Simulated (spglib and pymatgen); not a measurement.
Space group R-3, hexagonal axes (No. 148); a = 13.120 Å, b = 13.120 Å, c = 8.938 Å, α = 90.00°, β = 90.00°, γ = 120.00°

```tsv
atom	site	symmetry	x	y	z
Sc	3b	-3.	0.0000	0.0000	0.5000
Sc	18f	1	0.1632	0.1188	0.1479
B	3a	-3.	0.0000	0.0000	0.0000
Cl	18f	1	0.3101	0.0810	0.0055
Cl	18f	1	0.0496	0.1777	0.3348
```

**Question.** Describe the stacking of atomic layers parallel to (001) and the surface mesh of an ideal cut.

**Answer.** Surface mesh 13.120 Å × 13.120 Å, angle 120.0°, area 149.07 Å². The stacking repeats (up to a lateral shift) every 2.979 Å. Layers (atoms within 0.1 Å grouped), per mesh:

| layer | height (Å) | atoms | gap to next (Å) |
|---|---|---|---|
| 1 | 0.05 | Cl12 B | 1.32 |
| 2 | 1.37 | Sc3 | 0.17 |
| 3 | 1.54 | Sc | 0.17 |
| 4 | 1.71 | Sc3 | 1.32 |

The structure is the DFT-relaxed one (GGA, GGA+U or r2SCAN) of Materials Project entry mp-505489. (spglib and pymatgen; tolerance 0.01 Å.)
